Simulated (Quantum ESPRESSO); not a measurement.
## How far to go with shifted k-point meshes: NaI (I4mm, 2 atoms in the cell)

```
CELL_PARAMETERS angstrom
      0.00000     3.24471     3.24471
      3.24471     0.00000     3.24471
      3.24471     3.24471     0.00000
ATOMIC_POSITIONS crystal
  Na 0.00771 0.00771 0.99229
  I  0.50000 0.50000 0.50000
```

Method: LDA (PZ), GBRV 1.5 ultrasoft (LDA) pseudopotentials (plane waves; Quantum ESPRESSO).

Base settings: ecutwfc = 40 Ry; ecutrho = 200 Ry; occupations = smearing; smearing = fermi-dirac; degauss = 0.000734986 Ry; potentials = {Na: na_lda_v1.5.uspp.F.UPF, I: i_lda_v1.uspp.F.UPF}; K_POINTS = automatic 7 7 7 0 0 0; conv_thr = 1e-09 Ry.

Shifted meshes do not hold Γ, so a gap read on them misses any band edge there.

Only quantities that move along the ladder and can be compared are tabulated.

The count of work is k-points × plane waves × bands × iterations; it is no time. Core times come from one kind of shared machine, to one figure; runs under 30 s give none.

The starting cell has typed, rounded lattice constants, without a prior relaxation at this level. Its lattice was rescaled by up to half a per cent. One atom was moved a little off its site on purpose. Spin-orbit coupling is off.

```tsv
K_POINTS	free energy less the last step's (meV/atom)	gap on the mesh (eV)	count of work / last	core time / last (rough)
automatic 2 2 2 1 1 1	2.73	4.785	0.0016	–
automatic 3 3 3 1 1 1	0.03	4.221	0.0055	–
automatic 4 4 4 1 1 1	0.00	3.891	0.011	–
automatic 5 5 5 1 1 1	0.00	3.706	0.021	–
automatic 6 6 6 1 1 1	0.00	3.594	0.035	–
automatic 7 7 7 1 1 1	0.00	3.523	0.055	–
automatic 8 8 8 1 1 1	0.00	3.475	0.079	–
automatic 9 9 9 1 1 1	0.00	3.442	0.11	0.1
automatic 10 10 10 1 1 1	0.00	3.417	0.15	0.2
automatic 11 11 11 1 1 1	0.00	3.399	0.20	0.2
automatic 13 13 13 1 1 1	0.00	3.373	0.33	0.3
automatic 14 14 14 1 1 1	0.00	3.364	0.41	0.4
automatic 16 16 16 1 1 1	0.00	3.351	0.60	0.6
automatic 17 17 17 1 1 1	0.00	3.346	0.72	0.8
automatic 19 19 19 1 1 1	0.00	3.339	1.0	1
```

Coarsest K_POINTS that holds the free energy within 1 meV/atom of the last step, with all finer ones: automatic 3 3 3 1 1 1, at 0.0055 of the last step's count of work; the step before is off by 2.7 meV/atom.
